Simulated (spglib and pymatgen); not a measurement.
**TmMg₃ in Pm-3m**

Space group Pm-3m (No. 221); a = b = c = 4.608 Å, α = β = γ = 90.00°

```
atom  site  symmetry       x       y       z
----  ----  --------  ------  ------  ------
Tm      1a      m-3m  0.0000  0.0000  0.0000
Mg      3c    4/mm.m  0.0000  0.5000  0.5000
```

Task: Decompose the zone-centre vibrations into irreducible representations and say which are IR or Raman active.

Result: Point group m-3m, 4 atoms in the primitive cell, 12 modes. Γ = 3T1u + T2u. Acoustic: T1u. IR active: 2T1u. Raman active: none. Silent: T2u. (Labels as in phonopy's character tables, standard setting.)

Task: Can this crystal be polar, piezoelectric or chiral, and how many independent tensor components has it?

Result: 
```
Property                                                                                Value
------------------------  -------------------------------------------------------------------
Point group                                                                              m-3m
Centre of inversion                                                                       yes
Chiral (Sohncke) group                                                                     no
Spontaneous polarisation                                                            forbidden
Dielectric tensor                                       1 independent; non-zero ε11, ε22, ε33
Piezoelectric tensor                                                                 all zero
Elastic tensor            3 independent; non-zero C11, C12, C13, C22, C23, C33, C44, C55, C66
```

(Cartesian frame: a along x, b in the xy plane; Voigt indices.)

The structure is the DFT-relaxed one (GGA, GGA+U or r2SCAN) of Materials Project entry mp-1187579. (spglib and pymatgen; tolerance 0.01 Å.)
